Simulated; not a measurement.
**A single-molecule junction: (C≡C)3 chain with direct metal-carbon ends, between Cu atomic chains**

Where do the molecule's levels lie against the Fermi level, and what passes?

Method: DFT PBE, plane waves, PAW; relaxation of a junction, electrodes held but for their tips, in the first sound run; inputs show where later runs differ.

## Step 1: Starting point

The cell holds 18 atoms: 12 Cu and 6 C. Cell: a = 7.000 Å, b = 7.000 Å, c = 35.995 Å, α = 90.0°, β = 90.0°, γ = 90.0°. Electrodes: Cu atomic chain; the apex atoms were set 10.695 Å apart; the free molecule is C#CC#CC#C. Regions: lower lead, 6 atoms (6 Cu); bridge, 6 atoms (6 C); upper lead, 6 atoms (6 Cu). Vacuum lies along a and b. The structure is stacked along c, and the current runs across the ab planes.

## Step 2: Relaxing the junction

The bridge and the electrodes' tips relax, while 8 atoms stay at the lead's spacing, so that the ends still repeat as a lead. A lower cutoff serves here, since only the geometry is wanted.

Input file input.yaml:

```yaml
crystal:
  lattice:
    - [7.0, 0.0, 0.0]
    - [0.0, 7.0, 0.0]
    - [0.0, 0.0, 35.9946149288]
  atoms:
    - { symbol: Cu, position: [0.499998835, 0.499999489, 0.0] }
    - { symbol: Cu, position: [0.499998835, 0.499999489, 0.063898447] }
    - { symbol: Cu, position: [0.499998835, 0.499999489, 0.127796894] }
    - { symbol: Cu, position: [0.499998835, 0.499999489, 0.191695341] }
    - { symbol: Cu, position: [0.499998835, 0.499999489, 0.255593789] }
    - { symbol: Cu, position: [0.499998835, 0.499999489, 0.319492236] }
    - { symbol: C, position: [0.500000483, 0.499999914, 0.375256133] }
    - { symbol: C, position: [0.500000982, 0.500000175, 0.408595426] }
    - { symbol: C, position: [0.500001165, 0.500000359, 0.451380841] }
    - { symbol: C, position: [0.500001049, 0.500000424, 0.484720711] }
    - { symbol: C, position: [0.500000431, 0.500000511, 0.527506126] }
    - { symbol: C, position: [0.499999795, 0.500000366, 0.56084542] }
    - { symbol: Cu, position: [0.499998835, 0.499999489, 0.616609317] }
    - { symbol: Cu, position: [0.499998835, 0.499999489, 0.680507764] }
    - { symbol: Cu, position: [0.499998835, 0.499999489, 0.744406211] }
    - { symbol: Cu, position: [0.499998835, 0.499999489, 0.808304659] }
    - { symbol: Cu, position: [0.499998835, 0.499999489, 0.872203106] }
    - { symbol: Cu, position: [0.499998835, 0.499999489, 0.936101553] }
kpoints:
  mp_grid: { grid: [1, 1, 1] }
scf:
  occupations: { method: fermi_dirac, width: 0.1 }
hamiltonian:
  xc: pbe
relax:
  constraints: [{ sites: [0, 1, 2, 3, 14, 15, 16, 17] }]
  f_tol: 0.07
  max_steps: 30
basis:
  ecutwfc: "340 eV"
```

On the command line:

```bash
$ dft run input.yaml --threads 8 --pin off --max-ram 16384MiB --backend cpu --events-out ev --progress --plain --runs-dir out
```

Numbers of over 12 decimals in the logs are rounded to 6 here.

The log of the run:

```text
Warning: the atoms were moved onto the symmetric positions of the space group found under crystal.symmetry.tolerance 1.0e-5 (fractional; no operation is sought that the atoms, as they stand in a round, miss by more than twice it, and no atom is moved by as much as it), and the run uses the moved positions. Before a round's move an operation carried an atom to 2.56e-5 Å from where it should land, the largest such dist [...]
Warning: basis.ecutwfc = 340 eV is below the records' recommended 420 eV, and the density's cutoff is lower with it unless basis.ecutrho_ratio is high enough to keep the records' density cutoff: compare with a run at a higher cutoff
Engine: dft, aarch64-unknown-linux-gnu
Pseudopotentials: kind: paw
Pseudopotential: Cu, paw, valence charge 19, recommended cutoff 420 eV (normal), Cu.paw
Pseudopotential: C, paw, valence charge 4, recommended cutoff 420 eV (normal), C.paw
Functional definition: PBE
  parameter kappa = 0.804
  parameter beta = 0.066725
  exchange = pbe_x(kappa = kappa, mu = beta*pi^2/3)
  correlation = pbe_c(beta = beta)
Crystal: 18 atoms, lattice volume = 1763.736 Å³
Basis set: ecut = 340 eV, 25193 PW (Γ), exchange–correlation on 90×90×450 points (8 copies of the dense FFT grid, shifted against one another)
Bands: 152, of which v1, the nominal top of the filled ones, is band 126 counted from 1 (125 counted from 0)
Symmetry: 16 space group operations
Space group: P4/mmm (ITA 123), of the structure as read, at distance tolerance 1.2e-4 Å
k-points: 1
Non-local potential: Cu, projectors of the file, l = 0: 3, l = 1: 2, l = 2: 3, l = 3: 1
Non-local potential: C, projectors of the file, l = 0: 2, l = 1: 2, l = 2: 1
PAW form: soft (Blöchl's): semilocal exchange-correlation on the pseudo side does not see the compensation charge
PAW one-centre angular grid: Cu, 590 points (default); XC on 64 Gauss nodes
PAW one-centre angular grid: C, 110 points (default); XC on 64 Gauss nodes
Initial density: superposition of atomic densities (neutral atoms: chi_scale 0, normalization atom), corrected by the library's trained network
Initial wavefunctions: pseudopotential atomic-orbital guess
Functional: x = pbe(κ = 0.804, μ = 0.219515), c = pbe(β = 0.066725)
SCF iter   1: F=—  HF=-80974.985863 eV  |F-HF|=—  |Δ(HF+E_count)|=         —  Δρ=9.42e-3  dr2=1.09e1  ethr=1.77e-3  ⟨swp⟩=8.0  Hψ=611  notcnv=0  defer=9
preconditioner: auto → LDOS  [insulator: Δε(μ)=0.439 eV  Ē_g=5.734 eV  σ=0.100 eV  W_gap=0.74  n_scr=210 (ndim 8)  ℏωp=11.0 eV  f_vac=0.721  D(μ)=18.63/eV (n_scr^D=94)  ε∞_Penn≈4.7  β→1.0]
SCF iter   2: F=—  HF=-80978.724217 eV  |F-HF|=—  |Δ(HF+E_count)|=    3.74e0  Δρ=2.39e-2  dr2=1.06e2  ethr=1.77e-3  ⟨swp⟩=3.0  Hψ=268  notcnv=0  defer=12  recentre
SCF iter   3: F=—  HF=-80974.930208 eV  |F-HF|=—  |Δ(HF+E_count)|=    3.79e0  Δρ=1.16e-2  dr2=4.15e0  ethr=1.77e-3  ⟨swp⟩=3.0  Hψ=272  notcnv=0  defer=12
SCF iter   4: F=—  HF=-80974.715873 eV  |F-HF|=—  |Δ(HF+E_count)|=   2.14e-1  Δρ=4.94e-3  dr2=2.22e0  ethr=1.65e-3  ⟨swp⟩=1.0  Hψ=175  notcnv=0  defer=12
SCF iter   5: F=—  HF=-80974.531684 eV  |F-HF|=—  |Δ(HF+E_count)|=   1.84e-1  Δρ=2.35e-3  dr2=3.06e-1  ethr=8.79e-4  ⟨swp⟩=1.0  Hψ=175  notcnv=0  defer=12
SCF iter   6: F=—  HF=-80974.523291 eV  |F-HF|=—  |Δ(HF+E_count)|=   8.39e-3  Δρ=2.24e-3  dr2=4.16e-1  ethr=1.22e-4  ⟨swp⟩=2.0  Hψ=155  notcnv=0  defer=12
SCF iter   7: F=—  HF=-80974.525626 eV  |F-HF|=—  |Δ(HF+E_count)|=   2.34e-3  Δρ=2.62e-3  dr2=2.98e-1  ethr=1.22e-4  ⟨swp⟩=1.0  Hψ=175  notcnv=0  defer=12
SCF iter   8: F=—  HF=-80974.523370 eV  |F-HF|=—  |Δ(HF+E_count)|=   2.26e-3  Δρ=1.49e-3  dr2=1.86e-1  ethr=1.18e-4  ⟨swp⟩=1.0  Hψ=140  notcnv=0  defer=12
SCF iter   9: F=—  HF=-80974.521447 eV  |F-HF|=—  |Δ(HF+E_count)|=   1.92e-3  Δρ=7.25e-4  dr2=5.12e-2  ethr=7.39e-5  ⟨swp⟩=1.0  Hψ=140  notcnv=0  defer=12
SCF iter  10: F=—  HF=-80974.520442 eV  |F-HF|=—  |Δ(HF+E_count)|=   1.01e-3  Δρ=3.19e-4  dr2=1.15e-2  ethr=2.03e-5  ⟨swp⟩=1.0  Hψ=140  notcnv=0  defer=12
SCF iter  11: F=—  HF=-80974.520166 eV  |F-HF|=—  |Δ(HF+E_count)|=   2.76e-4  Δρ=1.87e-4  dr2=4.69e-3  ethr=4.57e-6  ⟨swp⟩=1.0  Hψ=140  notcnv=0  defer=12
SCF iter  12: F=—  HF=-80974.520100 eV  |F-HF|=—  |Δ(HF+E_count)|=   6.61e-5  Δρ=1.39e-4  dr2=1.08e-3  ethr=1.86e-6  ⟨swp⟩=1.0  Hψ=152  notcnv=0  defer=12
SCF iter  13: F=-80974.520054 eV  HF=-80974.520102 eV  |F-HF|=4.82e-5  |Δ(HF+E_count)|=   2.44e-6  Δρ=6.02e-5  dr2=9.13e-5  ethr=3.97e-8  ⟨swp⟩=3.0  Hψ=472  notcnv=0
SCF 1 converged in 13 iterations: F = -80974.520054 eV  dr2 = 9.13e-5
  greatest PAW one-centre occupation: 1.000 electrons in one spin orbital (limit 2), on the Cu atom at site 14 (counted from 0), in its partial waves of l = 0
relax step   1: F+E_penalty+E_count = -80974.52005421 eV  Δ(F+E_penalty+E_count) = +0.000e0 eV  max|allowed force component| = 9.186e0 eV/Å  Δτ_max = 0.0000 Å  (13 SCF iters, dr2 threshold 1.00e-4 eV, accepted)
Initial density: handed on by an earlier stage of this run
Initial wavefunctions: those handed on with the density
SCF iter   1: F=—  HF=-80976.754376 eV  |F-HF|=—  |Δ(HF+E_count)|=         —  Δρ=1.41e-2  dr2=1.98e1  ethr=3.10e-3  ⟨swp⟩=5.0  Hψ=423  notcnv=0  defer=12
preconditioner: auto → LDOS  [insulator: Δε(μ)=0.368 eV  Ē_g=5.469 eV  σ=0.100 eV  W_gap=0.55  n_scr=210 (ndim 8)  ℏωp=11.0 eV  f_vac=0.724  D(μ)=15.27/eV (n_scr^D=50)  ε∞_Penn≈5.1  β→1.0]
SCF iter   2: F=—  HF=-80976.140323 eV  |F-HF|=—  |Δ(HF+E_count)|=   6.14e-1  Δρ=1.45e-2  dr2=6.40e0  ethr=3.10e-3  ⟨swp⟩=2.0  Hψ=265  notcnv=0  defer=12
SCF iter   3: F=—  HF=-80976.154248 eV  |F-HF|=—  |Δ(HF+E_count)|=   1.39e-2  Δρ=8.65e-3  dr2=7.72e-1  ethr=2.54e-3  ⟨swp⟩=2.0  Hψ=217  notcnv=0  defer=12
SCF iter   4: F=—  HF=-80976.062185 eV  |F-HF|=—  |Δ(HF+E_count)|=   9.21e-2  Δρ=3.36e-3  dr2=2.62e-1  ethr=3.06e-4  ⟨swp⟩=2.0  Hψ=258  notcnv=0  defer=12
SCF iter   5: F=—  HF=-80976.061807 eV  |F-HF|=—  |Δ(HF+E_count)|=   3.78e-4  Δρ=1.71e-3  dr2=5.40e-2  ethr=1.04e-4  ⟨swp⟩=1.0  Hψ=140  notcnv=0  defer=12
SCF iter   6: F=—  HF=-80976.061392 eV  |F-HF|=—  |Δ(HF+E_count)|=   4.15e-4  Δρ=5.61e-4  dr2=5.66e-3  ethr=2.14e-5  ⟨swp⟩=2.0  Hψ=206  notcnv=0  defer=12
SCF iter   7: F=—  HF=-80976.063515 eV  |F-HF|=—  |Δ(HF+E_count)|=   2.12e-3  Δρ=2.74e-4  dr2=1.72e-3  ethr=2.25e-6  ⟨swp⟩=2.0  Hψ=226  notcnv=0  defer=12
SCF iter   8: F=—  HF=-80976.064695 eV  |F-HF|=—  |Δ(HF+E_count)|=   1.18e-3  Δρ=1.44e-4  dr2=7.12e-4  ethr=6.81e-7  ⟨swp⟩=2.0  Hψ=214  notcnv=0  defer=12
SCF iter   9: F=—  HF=-80976.064908 eV  |F-HF|=—  |Δ(HF+E_count)|=   2.14e-4  Δρ=1.07e-4  dr2=3.02e-4  ethr=2.82e-7  ⟨swp⟩=2.0  Hψ=188  notcnv=0  defer=12
SCF iter  10: F=—  HF=-80976.064878 eV  |F-HF|=—  |Δ(HF+E_count)|=   3.02e-5  Δρ=5.77e-5  dr2=1.03e-4  ethr=1.20e-7  ⟨swp⟩=2.0  Hψ=216  notcnv=0  defer=12
SCF iter  11: F=-80976.064904 eV  HF=-80976.064917 eV  |F-HF|=1.33e-5  |Δ(HF+E_count)|=   3.91e-5  Δρ=3.59e-5  dr2=5.42e-5  ethr=3.97e-8  ⟨swp⟩=2.0  Hψ=421  notcnv=0
SCF 2 converged in 11 iterations: F = -80976.064904 eV  dr2 = 5.42e-5
relax step   2: F+E_penalty+E_count = -80976.06490388 eV  Δ(F+E_penalty+E_count) = -1.545e0 eV  max|allowed force component| = 4.116e0 eV/Å  Δτ_max = 0.1248 Å  (11 SCF iters, dr2 threshold 1.00e-4 eV, accepted)
SCF iter   1: F=—  HF=-80977.196053 eV  |F-HF|=—  |Δ(HF+E_count)|=         —  Δρ=1.68e-2  dr2=1.49e1  ethr=3.10e-3  ⟨swp⟩=5.0  Hψ=448  notcnv=0  defer=9
preconditioner: auto → LDOS  [metal: Δε(μ)=0.307 eV  Ē_g=5.490 eV  σ=0.100 eV  W_gap=0.49  n_scr=210 (ndim 8)  ℏωp=11.0 eV  f_vac=0.723  D(μ)=15.57/eV (n_scr^D=58)  β→1.0]
SCF iter   2: F=—  HF=-80976.333114 eV  |F-HF|=—  |Δ(HF+E_count)|=   8.63e-1  Δρ=9.64e-3  dr2=1.88e0  ethr=3.10e-3  ⟨swp⟩=2.0  Hψ=266  notcnv=0  defer=12
SCF iter   3: F=—  HF=-80976.551295 eV  |F-HF|=—  |Δ(HF+E_count)|=   2.18e-1  Δρ=8.54e-3  dr2=9.16e-1  ethr=7.47e-4  ⟨swp⟩=2.0  Hψ=231  notcnv=0  defer=12
SCF iter   4: F=—  HF=-80976.470145 eV  |F-HF|=—  |Δ(HF+E_count)|=   8.12e-2  Δρ=2.84e-3  dr2=2.08e-1  ethr=3.64e-4  ⟨swp⟩=2.0  Hψ=236  notcnv=0  defer=12
SCF iter   5: F=—  HF=-80976.474751 eV  |F-HF|=—  |Δ(HF+E_count)|=   4.61e-3  Δρ=1.55e-3  dr2=6.96e-2  ethr=8.26e-5  ⟨swp⟩=2.0  Hψ=212  notcnv=0  defer=12
SCF iter   6: F=—  HF=-80976.490330 eV  |F-HF|=—  |Δ(HF+E_count)|=   1.56e-2  Δρ=1.43e-3  dr2=2.99e-2  ethr=2.76e-5  ⟨swp⟩=2.0  Hψ=214  notcnv=0  defer=12
SCF iter   7: F=—  HF=-80976.488887 eV  |F-HF|=—  |Δ(HF+E_count)|=   1.44e-3  Δρ=6.01e-4  dr2=9.62e-3  ethr=1.19e-5  ⟨swp⟩=2.0  Hψ=216  notcnv=0  defer=12
SCF iter   8: F=—  HF=-80976.488657 eV  |F-HF|=—  |Δ(HF+E_count)|=   2.30e-4  Δρ=5.15e-4  dr2=4.99e-3  ethr=3.82e-6  ⟨swp⟩=2.0  Hψ=186  notcnv=0  defer=12
SCF iter   9: F=—  HF=-80976.487170 eV  |F-HF|=—  |Δ(HF+E_count)|=   1.49e-3  Δρ=1.87e-4  dr2=5.46e-4  ethr=1.98e-6  ⟨swp⟩=2.0  Hψ=204  notcnv=0  defer=12
SCF iter  10: F=—  HF=-80976.488120 eV  |F-HF|=—  |Δ(HF+E_count)|=   9.49e-4  Δρ=1.04e-4  dr2=1.63e-4  ethr=2.17e-7  ⟨swp⟩=2.0  Hψ=214  notcnv=0  defer=12
SCF iter  11: F=—  HF=-80976.488793 eV  |F-HF|=—  |Δ(HF+E_count)|=   6.74e-4  Δρ=7.68e-5  dr2=8.28e-5  ethr=6.46e-8  ⟨swp⟩=2.0  Hψ=220  notcnv=0  defer=12
SCF iter  12: F=-80976.488801 eV  HF=-80976.488806 eV  |F-HF|=4.66e-6  |Δ(HF+E_count)|=   1.29e-5  Δρ=2.80e-5  dr2=1.65e-5  ethr=3.28e-8  ⟨swp⟩=4.0  Hψ=389  notcnv=0
SCF 3 converged in 12 iterations: F = -80976.488801 eV  dr2 = 1.65e-5
relax step   3: F+E_penalty+E_count = -80976.48880148 eV  Δ(F+E_penalty+E_count) = -4.239e-1 eV  max|allowed force component| = 2.077e0 eV/Å  Δτ_max = 0.1950 Å  (12 SCF iters, dr2 threshold 1.00e-4 eV, accepted)
[...]
relax step   4: F+E_penalty+E_count = -80976.58237870 eV  Δ(F+E_penalty+E_count) = -9.358e-2 eV  max|allowed force component| = 5.555e-1 eV/Å  Δτ_max = 0.0581 Å  (8 SCF iters, dr2 threshold 1.00e-4 eV, accepted)
[...]
relax step   5: F+E_penalty+E_count = -80976.58737794 eV  Δ(F+E_penalty+E_count) = -4.999e-3 eV  max|allowed force component| = 3.279e-2 eV/Å  Δτ_max = 0.0116 Å  (8 SCF iters, dr2 threshold 2.21e-5 eV, accepted)
iter 1 solved again at ethr=3.54e-9 eV; its pass at ethr=3.10e-3 eV (dr2=8.92e-6 eV) is discarded
SCF iter   1: F=—  HF=-80976.587350 eV  |F-HF|=—  |Δ(HF+E_count)|=         —  Δρ=2.17e-5  dr2=8.93e-6  ethr=3.54e-9  ⟨swp⟩=1.0  Hψ=358  notcnv=0  defer=12
preconditioner: auto → LDOS  [insulator: Δε(μ)=0.396 eV  Ē_g=5.720 eV  σ=0.100 eV  W_gap=0.69  n_scr=210 (ndim 8)  ℏωp=11.0 eV  f_vac=0.722  D(μ)=18.49/eV (n_scr^D=86)  ε∞_Penn≈4.7  β→1.0]
SCF iter   2: F=—  HF=-80976.587384 eV  |F-HF|=—  |Δ(HF+E_count)|=   3.33e-5  Δρ=1.98e-5  dr2=5.36e-6  ethr=3.54e-9  ⟨swp⟩=2.0  Hψ=216  notcnv=0  defer=12
SCF iter   3: F=—  HF=-80976.587385 eV  |F-HF|=—  |Δ(HF+E_count)|=   1.74e-6  Δρ=2.01e-5  dr2=5.32e-6  ethr=2.13e-9  ⟨swp⟩=2.0  Hψ=259  notcnv=0  defer=12
SCF iter   4: F=—  HF=-80976.587386 eV  |F-HF|=—  |Δ(HF+E_count)|=   9.74e-7  Δρ=5.11e-6  dr2=5.51e-7  ethr=2.11e-9  ⟨swp⟩=2.0  Hψ=207  notcnv=0  defer=12
SCF iter   5: F=—  HF=-80976.587386 eV  |F-HF|=—  |Δ(HF+E_count)|=   1.55e-8  Δρ=3.86e-6  dr2=4.01e-7  ethr=2.19e-10  ⟨swp⟩=2.0  Hψ=200  notcnv=0  defer=12
SCF iter   6: F=-80976.587386 eV  HF=-80976.587386 eV  |F-HF|=5.07e-8  |Δ(HF+E_count)|=   6.97e-8  Δρ=1.56e-6  dr2=7.13e-8  ethr=3.97e-11  ⟨swp⟩=3.0  Hψ=487  notcnv=0
SCF 6 converged in 6 iterations: F = -80976.587386 eV  dr2 = 7.13e-8
relax step   6: F+E_penalty+E_count = -80976.58738632 eV  Δ(F+E_penalty+E_count) = -8.380e-6 eV  max|allowed force component| = 3.425e-2 eV/Å  Δτ_max = 0.0000 Å  (6 SCF iters, accepted)
SCF converged after 6 iterations
Free energy (F): -80976.587386 eV
Harris-Foulkes:  -80976.587386 eV  (|F-HF|=5.07e-8)
Internal energy: -80975.913169 eV  (E = F + TS)
E sigma→0 (E₀):  -80976.250278 eV
Entropy (-TS):   -0.674217 eV (-37.457 meV/atom)
Fermi energy:    -3.363948 eV
--- Per-component energies (eV) ---
  E_band       = -8723.750974
  E_kinetic    = 4113.336459
  E_local      = -119829.574816  (includes V_loc(G=0)·N_el)
  E_nonlocal   = 4994.323879
  E_hartree    = 54691.895558
  E_xc         = -1308.228701
  E_vxc        = -1667.324084  (∫ρ·V_xc dr)
  E_paw        = -20685.371840  (= ΣΔE_a)
  E_vpaw       = -5718.339290  (= ΣTr[D̂ρ^β])
  E_aug_tail   = 0.007540  (compensation charges beyond the density's cutoff)
  E_ewald      = -2952.301249
  E_smearing   = -0.674217  (= −TS)
  E_closure    = 0.000000  (closes the sum)
  Σ components = -80976.587386   (vs F -80976.587386, Δ=0.00e0)
--- Forces (eV/Å), atoms counted from 1 ---
  atom   1  Cu    -0.00000000     0.00000000     0.07337952
  atom   2  Cu    -0.00000000     0.00000000    -0.07517865
  atom   3  Cu    -0.00000000     0.00000000     0.09832060
  atom   4  Cu     0.00000000     0.00000000     0.42304558
  atom   5  Cu    -0.00000000     0.00000000    -0.00705639
  atom   6  Cu    -0.00000000     0.00000000     0.01424729
  atom   7  C      0.00000000     0.00000000    -0.01773924
  atom   8  C     -0.00000000    -0.00000000     0.03424765
  atom   9  C      0.00000000     0.00000000    -0.02413925
  atom  10  C      0.00000000    -0.00000000     0.02413925
  atom  11  C     -0.00000000     0.00000000    -0.03424765
  atom  12  C     -0.00000000     0.00000000     0.01773924
  atom  13  Cu     0.00000000     0.00000000    -0.01424729
  atom  14  Cu    -0.00000000     0.00000000     0.00705639
  atom  15  Cu     0.00000000     0.00000000    -0.42304558
  atom  16  Cu    -0.00000000    -0.00000000    -0.09832060
  atom  17  Cu    -0.00000000     0.00000000     0.07517865
  atom  18  Cu    -0.00000000     0.00000000    -0.07337952
  max |Σ_I F_I| component: 8.33e-17 eV/Å
--- Relaxed structure (6 steps of the walk, 6 accepted, 0 SCFs on fresh bases) ---
  F+E_penalty+E_count = -80976.58738632 eV   max|allowed force component| = 3.425e-2 eV/Å
  atoms:
    - { symbol: Cu, position: [0.500000, 0.500000, -1.6666665115917645e-10] }
    - { symbol: Cu, position: [0.500000, 0.500000, 0.063898] }
    - { symbol: Cu, position: [0.500000, 0.500000, 0.127797] }
    - { symbol: Cu, position: [0.500000, 0.500000, 0.191695] }
    - { symbol: Cu, position: [0.500000, 0.500000, 0.259488] }
    - { symbol: Cu, position: [0.500000, 0.500000, 0.327828] }
    - { symbol: C, position: [0.500000, 0.500000, 0.378528] }
    - { symbol: C, position: [0.500000, 0.500000, 0.413552] }
    - { symbol: C, position: [0.500000, 0.500000, 0.450587] }
    - { symbol: C, position: [0.500000, 0.500000, 0.485514] }
    - { symbol: C, position: [0.500000, 0.500000, 0.522550] }
    - { symbol: C, position: [0.500000, 0.500000, 0.557573] }
    - { symbol: Cu, position: [0.500000, 0.500000, 0.608273] }
    - { symbol: Cu, position: [0.500000, 0.500000, 0.676613] }
    - { symbol: Cu, position: [0.500000, 0.500000, 0.744406] }
    - { symbol: Cu, position: [0.500000, 0.500000, 0.808305] }
    - { symbol: Cu, position: [0.500000, 0.500000, 0.872203] }
    - { symbol: Cu, position: [0.500000, 0.500000, 0.936102] }
```

Run time: 18 s. Hardware: 8 threads of Arm Neoverse V1, shared host; peak memory 1.1 GiB; 2.2 min of CPU time.

Relaxation path:

| step | energy less that of the first step (eV) | largest force component (eV/Å) |
| --- | --- | --- |
| 1 | 0.0000 | 9.1860 |
| 2 | -1.5449 | 4.1158 |
| 3 | -1.9687 | 2.0775 |
| 4 | -2.0623 | 0.5555 |
| 5 | -2.0673 | 0.0328 |
| 6 | -2.0673 | 0.0342 |

Forces are held to the 16 operations that the run works with; a distortion that breaks them can't arise in this run.

The atoms that moved most (Å):

| atom | dx | dy | dz | length |
| --- | --- | --- | --- | --- |
| Cu13 | 0.000 | 0.000 | -0.300 | 0.300 |
| Cu6 | 0.000 | 0.000 | 0.300 | 0.300 |
| C8 | 0.000 | 0.000 | 0.178 | 0.178 |
| C11 | 0.000 | 0.000 | -0.178 | 0.178 |
| Cu14 | 0.000 | 0.000 | -0.140 | 0.140 |
| Cu5 | 0.000 | 0.000 | 0.140 | 0.140 |
| C12 | 0.000 | 0.000 | -0.118 | 0.118 |
| C7 | 0.000 | 0.000 | 0.118 | 0.118 |

Numbers from this step:

| Property | Result |
| --- | --- |
| energy at zero smearing | -80976.2503 eV |

The largest force component on a free atom ends at 0.034 eV/Å, under the limit of 0.07. The apex atoms end 10.09 Å apart, and their nearest bridge atoms lie at 1.82 Å (Cu–C) and 1.82 Å (Cu–C).

(Part 1 of 3 ends here.)

[Logs are printed without paths, hosts, clocks, repeated set-up lines and the standing remarks that a program may print on its own settings, such as how far it seeks lower states.]

[Hosts, paths, dates, database ids (printed as entryN), source tags and the programs' standing remarks are cut or masked in the printed files.]
